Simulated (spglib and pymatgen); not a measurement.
## SmBiRh structure problem

```cif
data_Bi4Rh4Sm4
_chemical_formula_sum 'Sm4 Bi4 Rh4'
_space_group_name_H-M_alt 'P 1'
_space_group_IT_number 1
_cell_length_a 7.37797
_cell_length_b 4.72864
_cell_length_c 7.98457
_cell_angle_alpha 90.000
_cell_angle_beta 90.000
_cell_angle_gamma 90.000
loop_
_space_group_symop_operation_xyz
  'x, y, z'
loop_
_atom_site_label
_atom_site_type_symbol
_atom_site_fract_x
_atom_site_fract_y
_atom_site_fract_z
_atom_site_occupancy
Sm1 Sm 0.01282 0.25000 0.30154 1
Sm2 Sm 0.98718 0.75000 0.69846 1
Sm3 Sm 0.48718 0.75000 0.80154 1
Sm4 Sm 0.51282 0.25000 0.19846 1
Bi1 Bi 0.81338 0.75000 0.09143 1
Bi2 Bi 0.18662 0.25000 0.90857 1
Bi3 Bi 0.68662 0.25000 0.59143 1
Bi4 Bi 0.31338 0.75000 0.40857 1
Rh1 Rh 0.20494 0.75000 0.07852 1
Rh2 Rh 0.79506 0.25000 0.92148 1
Rh3 Rh 0.29506 0.25000 0.57852 1
Rh4 Rh 0.70494 0.75000 0.42148 1
```

### Question
What is the symmetry of this crystal? Give space group, standard cell and sites.

### Answer
Orthorhombic, point group mmm, Pearson symbol oP12; the primitive cell holds 12 atoms. Sites, in one of the equivalent choices of origin:

Space group Pnma (No. 62); a = 7.378 Å, b = 4.729 Å, c = 7.985 Å, α = 90.00°, β = 90.00°, γ = 90.00°

```tsv
atom	site	symmetry	x	y	z
Sm	4c	.m.	0.0128	0.2500	0.3015
Bi	4c	.m.	0.1866	0.2500	0.9086
Rh	4c	.m.	0.2049	0.7500	0.0785
```

Coordinates from mp-570890 of the Materials Project (computed, not measured). Analysis: spglib and pymatgen, 0.01 Å.
